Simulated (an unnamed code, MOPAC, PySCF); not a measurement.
Complex: CHN (SMILES C#N) (first 3 atoms) with AsH3 (SMILES [AsH3]); geometry from B3LYP-D3(BJ)/def2-TZVP, rigid monomers moved along the line of their centres of mass till N2···As4 is 4.75 Å.
(charge 0, multiplicity 1):
```
atom    x (Å)    y (Å)    z (Å)
----  -------  -------  -------
C      0.6796   0.2139  -0.3960
N      1.2349   0.0147   0.5863
H      0.1602   0.3996  -1.3091
As    -0.4746  -0.1538   5.0165
H      0.7483   0.7486   5.1046
H      0.3809  -1.4057   4.8816
H     -0.5543  -0.2975   6.5362
```

Interaction energies are E(AB) − E(A) − E(B) at the monomers' geometry in the complex; basis-set methods are counterpoise corrected. Rows marked so take none.

Correlated levels freeze the cores. Filled d and f shells under p-block atoms count as core. CBS: X⁻³ extrapolation of the correlation energy, Hartree–Fock from the larger set. Rows in 3-21G, 6-31G* carry no dispersion term and start afresh at each structure (6-31G* with six Cartesian d functions); the Pople sets are all-electron and without relativity. MP2/6-31G* freezes PySCF's default core, which leaves 3d correlated. The state reached by AM1, PM6 isn't checked.

The values were computed with the unnamed code; MOPAC for AM1, PM6 (differences of heats of formation); PySCF for 3-21G rows, 6-31G* rows, the dispersion terms.

Other levels give for the interaction energy: PBE/def2-TZVPPD -12.7; B3LYP/def2-TZVPPD -5.9; B3LYP-D3(BJ)/def2-TZVPPD -17.3; wB97M-V/def2-TZVPPD -18.0; MP2/CBS(aug-cc-pVDZ, aug-cc-pVTZ) + ΔCCSD(T)/aug-cc-pVDZ -18.7 meV.

Task: What do these common cheap choices give for the same quantity: AM1, PM6, HF/3-21G (no counterpoise), HF/6-31G* (no counterpoise), B3LYP/3-21G (no counterpoise), B3LYP/6-31G*, M06-2X/6-31G* (no counterpoise), MP2/6-31G*?

Result: AM1 -5.9; PM6 -6.1; HF/3-21G (no counterpoise) -17.6; HF/6-31G* (no counterpoise) -17.0; B3LYP/3-21G (no counterpoise) -14.9; B3LYP/6-31G* -8.0; M06-2X/6-31G* (no counterpoise) -22.5; MP2/6-31G* -15.5 meV. They span -22.5 to -5.9 meV.
